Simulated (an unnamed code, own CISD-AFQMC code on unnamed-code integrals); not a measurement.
CH2O, SMILES `[CH]O` (lower singlet; H–C–O–H torsion 0°) (charge 0, multiplicity 1). This singlet lies 0.95 eV below the relaxed triplet at the level composite: frozen-core CCSD(T) with HF/cc-pVQZ and the correlation energy extrapolated as X^-3 from cc-pVTZ and cc-pVQZ, plus phaseless AFQMC minus CCSD(T) in cc-pVTZ // PBE0-D3(BJ)/def2-TZVP (unnamed code).

Cartesian coordinates (Å):
SMILES: O[CH]
```xyz
4

C      0.6305     0.5399     0.0044
O     -0.6639     0.4349    -0.0031
H      1.0500    -0.5012     0.0051
H     -1.0166    -0.4737    -0.0065
```
Charge 0, multiplicity 1.

Frozen-core correlation energies in cc-pVDZ at a geometry from PBE0-D3(BJ)/def2-TZVP, on an HF energy of -113.79201 Ha (<S^2> = 0.00, restricted and unstable towards unrestricted orbitals). Wave-function levels are from the unnamed code, the walk from an own CISD-AFQMC code on the unnamed code integrals (time step 0.005/Ha, trial state from CCSD amplitudes, largest double 0.08).

```tsv
level	correlation energy (mHa)
MP2	-303.3
CCSD	-326.7
CCSD(T)	-335.7
CCSDTQ	-337.1
```

**Question.** What correlation energy does phaseless AFQMC give, and where does it lie among these levels?

**Answer.** -337.7 ± 0.4 mHa (one standard error). AFQMC minus each level: MP2 -34.4 mHa, CCSD -11.0 mHa, CCSD(T) -1.9 mHa, CCSDTQ -0.5 mHa.
